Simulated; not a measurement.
The structure below was handed to an optimiser as a first guess. [Al(Me)2(OSiH3)]+ (intended: bonds 2 Al–C, 1 Al–O, 6 C–H, 3 H–Si, 1 O–Si), torsions set: C2-Al1-C6-H7 = 60 deg, C6-Al1-C2-H3 = 180 deg.

```xyz
14

Al     0.0959     0.4979     0.2855
C      1.6208     1.6566    -0.2740
H      2.1352     1.2579    -1.1545
H      2.3705     1.7526     0.5154
H      1.2932     2.6648    -0.5423
C     -1.1522     0.7759     1.8181
H     -1.6931     1.7215     1.7153
H     -0.6343     0.8050     2.7797
H     -1.8974    -0.0202     1.8992
O     -0.1701    -0.8971    -0.6232
Si    -0.4370    -2.2774    -1.4411
H     -1.6792    -2.8575    -0.9245
H      0.7072    -3.1560    -1.1979
H     -0.5598    -1.9238    -2.8555
```
Charge +1, spin multiplicity 2.

Method: PBE/def2-TZVP, unrestricted as run.

After 15 energy evaluations the energy has fallen by 6.04 kcal/mol and the intended bonds are there. The end point (C1): probably a shallow saddle point (44i cm⁻¹, 15i cm⁻¹; another run reaches a lower structure with the same bonds). The set torsions now read 58, -179°. The lowest imaginary mode moves mainly H4, H5, H3, H8, H7.
Displaced along the imaginary mode, the structure relaxes by a further 0.06 kcal/mol and now the bonds are those of the previous point (now against before: another conformation, H–C–Al–O torsions 28/32/87/91/149/153° against 1/2/118/119/122°). The end point (C1): very flat minimum (lowest mode 3 cm⁻¹; its symmetry is not resolved). The set torsions now read 31, 148°.

Final geometry:
```xyz
14

Al     0.0844     0.4281     0.2727
C      1.5332     1.7360    -0.2261
H      2.3236     1.1162    -0.6698
H      1.8419     2.2584     0.6864
H      1.0564     2.4057    -0.9563
C     -1.0425     0.8574     1.8848
H     -1.1107     1.9482     1.9654
H     -0.5020     0.4060     2.7291
H     -2.0048     0.3681     1.6842
O     -0.1741    -0.9654    -0.6252
Si    -0.4256    -2.3602    -1.5170
H     -1.7103    -2.9464    -1.0034
H      0.7141    -3.2857    -1.2788
H     -0.5887    -1.9648    -2.9458
```

At the end point <S²> = 0.75. Bonds are judged by distance (1.2 times the sum of covalent radii, 1.32 for bridging hydrogen, 1.5 where pieces are held stiffly; atoms across a flat four-ring of two O, N, S or halogen bridges, and doubly bridged s-block atoms, are not joined).
